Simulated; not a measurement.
Input:

Input for the program:
```yaml
crystal:
  periodic: [false, false, false]
  atoms:
    - {symbol: C, position_ang: [-0.20275196, -1.77438383, -0.11775255]}
    - {symbol: C, position_ang: [0.88075420, -1.24765456, -0.99248390]}
    - {symbol: C, position_ang: [1.79426889, -0.19679180, -0.31804729]}
    - {symbol: C, position_ang: [1.16520318, 1.18175422, -0.16155439]}
    - {symbol: S, position_ang: [-0.31328909, 1.29257381, 0.89678671]}
    - {symbol: C, position_ang: [-1.53058218, 0.40034018, -0.12420632]}
    - {symbol: C, position_ang: [-1.52628402, -1.11677877, 0.06779840]}
    - {symbol: H, position_ang: [-0.00995590, -2.68413462, 0.43703197]}
    - {symbol: H, position_ang: [0.46519758, -0.80296856, -1.90540239]}
    - {symbol: H, position_ang: [1.51258501, -2.07901642, -1.31510893]}
    - {symbol: H, position_ang: [2.69798940, -0.08144484, -0.92720771]}
    - {symbol: H, position_ang: [2.10965633, -0.56950852, 0.65886919]}
    - {symbol: H, position_ang: [1.87789430, 1.86778461, 0.29940679]}
    - {symbol: H, position_ang: [0.90741727, 1.59612225, -1.13993264]}
    - {symbol: H, position_ang: [-2.50533770, 0.80653306, 0.14831612]}
    - {symbol: H, position_ang: [-1.35337279, 0.67365638, -1.16597918]}
    - {symbol: H, position_ang: [-2.27000864, -1.54032381, -0.62961663]}
    - {symbol: H, position_ang: [-1.90308800, -1.34679287, 1.06851215]}
basis:
  gaussian:
    orbitals: 6-31G*
magnetization: {spin_polarized: true, initial_magnetization: 1}
correlation: {method: ccsd_t, electrons: outside_noble_gas}
```

Problem. Which total energy does the run end on?

Solution. -632.07509 Eh (CCSD(T)/6-31G*).

It need not be the lowest isomer of its formula.
